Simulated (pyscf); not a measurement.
One four-centre exchange on the singlet surface with elements of a group swapped. ωB97M-D3(BJ)/def2-TZVP, kJ/mol, from the separated reactants. Optimised with ωB97X-D3(BJ)/def2-SVP in PySCF.

```
step                                                                                    barrier  reaction energy  imaginary mode (i cm⁻¹)
--------------------------------------------------------------------------------------  -------  ---------------  -----------------------
`[CH3][CH2][CH3]` + `[Cl][In]([Cl])[Cl]` -> `[CH3][CH]([CH3])[In]([Cl])[Cl]` + `[ClH]`      ___              ___                     1222
`[CH3][CH2][CH3]` + `[Cl][Al]([Cl])[Cl]` → `[CH3][CH]([CH3])[Al]([Cl])[Cl]` + `[ClH]`     180.5           +165.9                      836
```

Task: Complete the blanks.

Result: 
- `[CH3][CH2][CH3]` + `[Cl][In]([Cl])[Cl]` -> `[CH3][CH]([CH3])[In]([Cl])[Cl]` + `[ClH]`, barrier: 181.0
- `[CH3][CH2][CH3]` + `[Cl][In]([Cl])[Cl]` -> `[CH3][CH]([CH3])[In]([Cl])[Cl]` + `[ClH]`, reaction energy: +123.0

Row 1: On the reactant side the descent ends in a complex, 33.3 kJ/mol under the separated species and 204.0 kJ/mol under the saddle at ωB97X-D3(BJ)/def2-TZVP. On the product side the descent ends in an adduct with a Cl–In contact (not fully relaxed), 38.9 kJ/mol under the separated species and 84.3 kJ/mol under the saddle at ωB97X-D3(BJ)/def2-TZVP. Row 2: On the reactant side the descent ends in a complex, 25.4 kJ/mol under the separated species and 195.8 kJ/mol under the saddle at ωB97X-D3(BJ)/def2-TZVP. On the product side the descent ends in an adduct with a Al–Cl contact, 46.8 kJ/mol under the separated species and 48.6 kJ/mol under the saddle at ωB97X-D3(BJ)/def2-TZVP. Each row is the saddle that its search found. Elements past Kr carry the def2 core potentials, without spin-orbit coupling.
